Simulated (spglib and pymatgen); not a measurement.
Simulated powder pattern, Cu Kα1, λ = 1.54056 Å (kinematic, ideal powder, no thermal factors, no anomalous dispersion; the 14 strongest lines at most, above 1 %, up to 2θ = 90°):

```csv
2θ (°),I/Imax (%)
19.34,37
23.23,48
26.57,82
27.65,49
28.59,100
29.48,47
29.56,68
30.11,40
30.16,41
34.56,35
34.64,26
34.89,46
35.21,38
42.79,25
```

Q: Which structure gives this pattern?
A) K2Se2O7, C2/c (No. 15), a = 12.8292 Å, b = 7.5414 Å, c = 7.4904 Å, α = γ = 90.00°, β = 93.41°
B) AlSeCl7, P1 (No. 1), a = 6.3948 Å, b = 8.3033 Å, c = 9.9884 Å, α = 86.16°, β = 76.71°, γ = 83.58°
C) K3AlSe3, P2₁/c (No. 14), a = 8.1065 Å, b = 13.1016 Å, c = 10.4661 Å, α = γ = 90.00°, β = 127.59°
D) KAlBr4, P2/c (No. 13), a = 8.6782 Å, b = 7.5479 Å, c = 13.3200 Å, α = γ = 90.00°, β = 105.18°

A: C, K3AlSe3, P2₁/c (No. 14), a = 8.1065 Å, b = 13.1016 Å, c = 10.4661 Å, α = γ = 90.00°, β = 127.59°

Other candidates: K2Se2O7, DFT-relaxed, Materials Project mp-1190160; KAlBr4, DFT-relaxed, Materials Project mp-1211750; AlSeCl7, DFT-relaxed, Materials Project mp-1205403.

The structure is the DFT-relaxed one (GGA, GGA+U or r2SCAN) of Materials Project entry mp-18217. (spglib and pymatgen; tolerance 0.01 Å.)
